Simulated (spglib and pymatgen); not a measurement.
```
CELL_PARAMETERS angstrom
      2.02115    -5.03557     0.00000
      2.02115     5.03557     0.00000
      0.00000     0.00000    13.03244
ATOMIC_POSITIONS crystal
  Tb 0.79216 0.20784 0.39542
  Tb 0.20784 0.79216 0.60458
  Tb 0.20784 0.79216 0.89542
  Tb 0.79216 0.20784 0.10458
  Tb 0.50705 0.49295 0.25000
  Tb 0.49295 0.50705 0.75000
  Ga 0.50000 0.50000 0.50000
  Ga 0.50000 0.50000 0.00000
  Co 0.08450 0.91550 0.40657
  Co 0.91550 0.08450 0.59343
  Co 0.91550 0.08450 0.90657
  Co 0.08450 0.91550 0.09343
  Co 0.20764 0.79236 0.25000
  Co 0.79236 0.20764 0.75000
```

Q: What is the symmetry of this crystal? Give space group, standard cell and sites.

A: Orthorhombic, point group mmm, Pearson symbol oS28; the primitive cell holds 14 atoms. Sites, in one of the equivalent choices of origin:

Space group Cmcm (No. 63); a = 4.0423 Å, b = 10.0711 Å, c = 13.0324 Å, α = β = γ = 90.00°

| atom | site | symmetry | x | y | z |
|---|---|---|---|---|---|
| Tb | 8f | m.. | 0.0000 | 0.2078 | 0.6046 |
| Tb | 4c | m2m | 0.0000 | 0.5071 | 0.2500 |
| Ga | 4b | 2/m.. | 0.0000 | 0.5000 | 0.0000 |
| Co | 8f | m.. | 0.0000 | 0.0845 | 0.0934 |
| Co | 4c | m2m | 0.0000 | 0.2076 | 0.2500 |

Coordinates from mp-1104279 of the Materials Project (computed, not measured). By spglib and pymatgen, symprec 0.01 Å.
